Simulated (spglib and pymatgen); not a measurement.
**Y3Co2 in Pnnm**

Space group Pnnm (No. 58); a = 9.4237 Å, b = 12.2256 Å, c = 3.9669 Å, α = 90.00°, β = 90.00°, γ = 90.00°

```
atom  site  symmetry       x       y       z
----  ----  --------  ------  ------  ------
Y       4g       ..m  0.0719  0.3644  0.0000
Y       4g       ..m  0.8731  0.1135  0.0000
Y       4g       ..m  0.1949  0.1277  0.5000
Co      4g       ..m  0.3600  0.2307  0.0000
Co      4g       ..m  0.3830  0.0377  0.0000
```

Question: Decompose the zone-centre vibrations into irreducible representations and say which are IR or Raman active.

Answer: Point group mmm, 20 atoms in the primitive cell, 60 modes. Γ = 10Ag + 10B1g + 5B2g + 5B3g + 5Au + 5B1u + 10B2u + 10B3u. Acoustic: B1u + B2u + B3u. IR active: 4B1u + 9B2u + 9B3u. Raman active: 10Ag + 10B1g + 5B2g + 5B3g. Silent: 5Au. (Labels as in phonopy's character tables, standard setting.)

Question: Which tensor components does the point group allow?

Answer: 
- Point group = mmm
- Centre of inversion = yes
- Chiral (Sohncke) group = no
- Spontaneous polarisation = forbidden
- Dielectric tensor = 3 independent; non-zero ε11, ε22, ε33
- Piezoelectric tensor = all zero
- Elastic tensor = 9 independent; non-zero C11, C12, C13, C22, C23, C33, C44, C55, C66

(Cartesian frame: a along x, b in the xy plane; Voigt indices.)

The structure is the DFT-relaxed one (GGA, GGA+U or r2SCAN) of Materials Project entry mp-616512. By spglib and pymatgen, symprec 0.01 Å.
